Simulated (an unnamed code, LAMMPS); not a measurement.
## Finding the fault: glassy 94B2O3-6CaO (mol %) (77 atoms)

Program: the unnamed code. The cell: 30 B, 1 Ca and 46 O.

File input.yaml:

```yaml
crystal:
  lattice:
    - [9.57667, 0.0, 0.0]
    - [0.0, 9.57667, 0.0]
    - [0.0, 0.0, 9.57667]
  atoms:
    - { symbol: B, position: [0.12388, 0.88957, 0.39872] }
    - { symbol: B, position: [0.0592, 0.69426, 0.98042] }
    - { symbol: B, position: [0.66772, 0.7473, 0.37737] }
    - { symbol: B, position: [0.46467, 0.85402, 0.20616] }
    - { symbol: B, position: [0.59792, 0.38911, 0.75804] }
    - { symbol: B, position: [0.06427, 0.36633, 0.84674] }
    - { symbol: B, position: [0.82279, 0.10116, 0.24578] }
    - { symbol: B, position: [0.77548, 0.87412, 0.76647] }
    - { symbol: B, position: [0.07299, 0.97748, 0.91308] }
    - { symbol: B, position: [0.3573, 0.99441, 0.49768] }
    - { symbol: B, position: [0.03386, 0.00659, 0.62766] }
    - { symbol: B, position: [0.2298, 0.44306, 0.53645] }
    - { symbol: B, position: [0.66157, 0.51589, 0.12659] }
    - { symbol: B, position: [0.03887, 0.4599, 0.33731] }
    - { symbol: B, position: [0.40531, 0.81435, 0.70642] }
    - { symbol: B, position: [0.089, 0.10839, 0.15638] }
    - { symbol: B, position: [0.91039, 0.39763, 0.09048] }
    - { symbol: B, position: [0.61504, 0.63795, 0.62397] }
    [... 53 atom lines left out ...]
    - { symbol: O, position: [0.07566, 0.08025, 0.01438] }
    - { symbol: O, position: [0.91671, 0.65795, 0.02802] }
    - { symbol: O, position: [0.16161, 0.62994, 0.07747] }
    - { symbol: O, position: [0.98065, 0.59649, 0.36206] }
    - { symbol: O, position: [0.31087, 0.54136, 0.26307] }
    - { symbol: O, position: [0.74296, 0.06464, 0.12846] }
kpoints:
  mp_grid: { grid: [1, 1, 1] }
hamiltonian:
  xc: scan0x
scf:
  occupations: { method: fixed }
  max_iter: 50
output:
  forces: true
```

On the command line:

```console
> dft run input.yaml --threads 4 --pin off --max-ram 8192MiB --backend cpu --events-out ev --progress --plain --runs-dir out
```

Output:

```text
Error: YAML parse error: error: line 87 column 7: hamiltonian.xc: unknown variant `scan0x`, expected one of `lda`, `lda-pw`, `pw92`, `pbe`, `pbesol`, `rpbe`, `revpbe`, `blyp`, `pbe0`, `revpbe0`, `b3lyp`, `b3lyp5`, `hse06`, `wpbeh`, `hiss`, `lc_wpbe`, `cam_b3lyp`, `hf`, `r2scan`, `r2scanh`, `r2scan0`, `r2scan50`
  --> <input>:87:7
   |
85 |   mp_grid: { grid: [1, 1, 1] }
86 | hamiltonian:
87 |   xc: scan0x
   |       ^ hamiltonian.xc: unknown variant `scan0x`, expected one of `lda`, `lda-pw`, `pw92`, `pbe`, `pbesol`, `rpbe`, `revpbe`, `blyp`, `pbe0`, `revpbe0`, `b3lyp`, `b3lyp5`, `hse06`, `wpbeh`, `hiss`, `lc_wpbe`, `cam_b3lyp`, `hf`, `r2scan`, `r2scanh`, `r2scan0`, `r2scan50`
88 | scf:
89 |   occupations: { method: fixed }
   |
```

It took 0.03 s on 4 threads of Intel Xeon Platinum 8259CL at 2.50GHz (Skylake/Cascade Lake), shared host; peak memory 0.038 GiB.

What is at fault here, and what would mend it?

An unknown functional: hamiltonian.xc = "scan0x".

The fix is to type the functional by a name that the program lists.

The program refused it before any cycle.

[Logs are printed without paths, hosts, clocks, repeated set-up lines and the standing remarks that a program may print on its own settings, such as how far it seeks lower states.]

[Hosts, paths, dates, database ids (printed as entryN), source tags and the programs' standing remarks are cut or masked in the printed files.]
